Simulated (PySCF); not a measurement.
Gas-phase reaction: 2 GaCl2NH2 ⇌ 2 GaHCl2 + 2 N + H2

Energies from PySCF, thermal terms from the rigid-rotor harmonic-oscillator model, ideal gas at 1 bar. † marks an energy on the PBE0/def2-TZVP geometry and frequencies; other levels use their own. 6-31G* has spherical d functions here. Open shells (unrestricted): N (multiplicity 4); the rest are closed-shell singlets. B3LYP is the form with VWN-RPA correlation. Ga: all electrons, no relativistic terms. GaCl2NH2, GaHCl2: computed as isolated molecules; such fragments, hydroxides, amides, oligomers or adducts are transient or little studied in the gas. Warning, point group unlike the PBE0 one: GaCl2NH2 (B3LYP/6-31G*).

LDA/def2-TZVP† gives ΔH°(298 K) = 1356 kJ.

### Question
What do HF/6-31G*, ωB97X-V/def2-TZVP†, B3LYP/6-31G* give?

### Answer
HF/6-31G*: 506 kJ; ωB97X-V/def2-TZVP†: 1108 kJ; B3LYP/6-31G*: 1027 kJ. For scale, ΔH°(298 K) is 1356 kJ at this level, 1100 kJ at ωB97M-V/def2-TZVP†, and runs from 506 to 1749 kJ over the 20 levels computed.
